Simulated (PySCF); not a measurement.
Gas-phase reaction: 2 CH₃CCl₃ ⇌ 3 CH₂Cl₂ + C

Computed with PySCF (xtb for GFN2) and rigid-rotor harmonic-oscillator thermochemistry at 1 bar. † marks an energy on the PBE0/def2-TZVP geometry and frequencies; other levels use their own. Open shells (unrestricted): C (multiplicity 3); the rest are closed-shell singlets. GFN2 has no spin-polarisation term. Spin-orbit splitting is ignored; it lowers the true energy and changes the entropy of C.

PBE/def2-TZVP† gives ΔH°(298 K) = 744 kJ.

**Question.** What do GFN2-xTB, r2SCAN/def2-TZVP†, ωB97M-V/def2-TZVP† give?

**Answer.** GFN2-xTB: 1012 kJ; r2SCAN/def2-TZVP†: 730 kJ; ωB97M-V/def2-TZVP†: 726 kJ. For scale, ΔH°(298 K) is 744 kJ at this level, 726 kJ at ωB97M-V/def2-TZVP†, and runs from 464 to 1012 kJ over the 20 levels computed.
